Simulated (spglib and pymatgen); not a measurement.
Total pair distribution g(r) of the ideal crystal, all pairs weighted alike, broadened by a Gaussian of σ = 0.08 Å:

| r (Å) | g(r) |
|---|---|
| 2.4 | 0.00 |
| 2.5 | 0.08 |
| 2.6 | 1.07 |
| 2.7 | 3.50 |
| 2.8 | 3.03 |
| 2.9 | 0.69 |
| 3.0 | 0.04 |
| 3.1 | 0.00 |
| 3.2 | 0.00 |
| 3.3 | 0.00 |
| 3.4 | 0.00 |
| 3.5 | 0.00 |
| 3.6 | 0.04 |
| 3.7 | 0.93 |
| 3.8 | 5.17 |
| 3.9 | 7.51 |
| 4.0 | 2.86 |
| 4.1 | 0.28 |
| 4.2 | 0.01 |
| 4.3 | 0.00 |
| 4.4 | 0.00 |
| 4.5 | 0.01 |
| 4.6 | 0.31 |
| 4.7 | 1.51 |
| 4.8 | 1.55 |
| 4.9 | 0.33 |
| 5.0 | 0.01 |
| 5.1 | 0.00 |
| 5.2 | 0.01 |
| 5.3 | 0.22 |
| 5.4 | 1.45 |
| 5.5 | 2.44 |
| 5.6 | 1.01 |
| 5.7 | 0.11 |
| 5.8 | 0.00 |
| 5.9 | 0.05 |
| 6.0 | 0.82 |

Task: Which structure gives this pair distribution?
(A) Cs2YAgBr6, Fm-3m (No. 225), a = b = c = 11.4054 Å, α = β = γ = 90.00°
(B) Cs2ScAgBr6, Fm-3m (No. 225), a = b = c = 11.1640 Å, α = β = γ = 90.00°
(C) Cs2TlAgBr6, Fm-3m (No. 225), a = b = c = 11.1484 Å, α = β = γ = 90.00°
(D) Cs2AgAuBr6, Fm-3m (No. 225), a = b = c = 10.9791 Å, α = β = γ = 90.00°

Result: D, Cs2AgAuBr6, Fm-3m (No. 225), a = b = c = 10.9791 Å, α = β = γ = 90.00°

Other candidates: Cs2ScAgBr6, DFT-relaxed, Materials Project mp-1113451; Cs2YAgBr6, DFT-relaxed, Materials Project mp-1112323; Cs2TlAgBr6, DFT-relaxed, Materials Project mp-1113444.

Coordinates from mp-1113575 of the Materials Project (computed, not measured). By spglib and pymatgen, symprec 0.01 Å.
